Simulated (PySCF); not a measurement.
Gas-phase reaction: N2O + O3 = 2 NO2

Energies from PySCF (xtb for GFN2), thermal terms from the rigid-rotor harmonic-oscillator model, ideal gas at 1 bar. Table values come from the NASA 1993 polynomials. After a fit of one offset per element over all species, the range-separated, M06-2X, PBE0/def2-QZVP and CCSD(T)/def2-TZVPP enthalpies, where run, lie to one side of the table for O3 (+19 kJ/mol): a fault of the table's entry, another state or a shared error of the levels is possible; this was not checked at source. † marks an energy on the PBE0/def2-TZVP geometry and frequencies; other levels use their own. CCSD(T) freezes the core. 6-31G* has spherical d functions here. Open shells (unrestricted): NO2 (multiplicity 2); the rest are closed-shell singlets. GFN2 has no spin-polarisation term. B3LYP is the form with VWN-RPA correlation. CCSD(T) isn't extrapolated to the basis-set limit; its ΔH°(298 K) is -191.8 kJ in def2-SVP and -167.8 kJ in def2-TZVPP. The harmonic model lacks anharmonicity and excited electronic states, which grow with temperature; levels with a mode under 35 cm⁻¹ are left out. Strong static correlation: O3. Warning, large T1 diagnostic: O3 (CCSD(T)/def2-TZVPP†).

| level | ΔH°(298 K), kJ | minus table | ΔG°(2000 K), kJ |
|---|---|---|---|
| table | -155.0 | - | -186.3 |
| B3LYP/6-31G* | -209.4 | -54.4 | -245.6 |
| B3LYP/def2-TZVP† | -208.2 | -53.2 | -245.4 |
| BLYP/def2-TZVP† | -184.4 | -29.4 | -221.6 |
| CCSD(T)/def2-TZVPP† | -167.8 | -12.8 | -205.0 |
| GFN2-xTB | -105.6 | 49.4 | -141.1 |
| HF/def2-TZVP† | -324.2 | -169.2 | -361.4 |
| PBE0/def2-TZVP | -220.3 | -65.3 | -257.5 |
| LDA/def2-TZVP† | -184.7 | -29.7 | -221.9 |
| ωB97X-V/def2-TZVP† | -216.1 | -61.1 | -253.3 |
